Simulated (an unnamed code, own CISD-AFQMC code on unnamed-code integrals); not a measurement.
HBF, SMILES `[BH-]F` (lower singlet) (charge -1, multiplicity 1). This singlet lies 0.69 eV below the relaxed triplet at the level composite: frozen-core CCSD(T) with HF/aug-cc-pVQZ and the correlation energy extrapolated as X^-3 from aug-cc-pVTZ and aug-cc-pVQZ, plus CCSDT(Q) minus CCSD(T) in aug-cc-pVDZ // PBE0-D3(BJ)/def2-TZVPD (unnamed code).

Z-matrix (Å, degrees):
```
B
F 1 1.3823
H 1 1.2758 2 103.80
```
Charge -1, spin multiplicity 1.

Frozen-core energies in aug-cc-pVDZ from the unnamed code at a geometry from PBE0-D3(BJ)/def2-TZVPD; the HF reference has <S^2> = 0.00 (restricted, and unstable towards unrestricted orbitals) and the T1 diagnostic is 0.017.

```
level    energy (Ha)
-------  -----------
HF        -124.66014
MP2       -124.96257
CCSD      -124.98151
CCSD(T)   -124.99053
```

Problem. Estimate the energies of CCSDT, CCSDT(Q), phaseless AFQMC, CISD trial (own CISD-AFQMC code on the unnamed code integrals; ±0.40 mHa) and CCSDTQ, and give each level's difference from CCSDTQ.

Solution. 
```tsv
level	energy (Ha)	difference from CCSDTQ (mHa)
MP2	-124.96257	29.33
CCSD	-124.98151	10.40
CCSD(T)	-124.99053	1.38
CCSDT	-124.99133	0.57
CCSDT(Q)	-124.99192	-0.02
phaseless AFQMC, CISD trial (own CISD-AFQMC code on the unnamed code integrals; ±0.40 mHa)	-124.99162	0.29
CCSDTQ	-124.99190	0.00
```
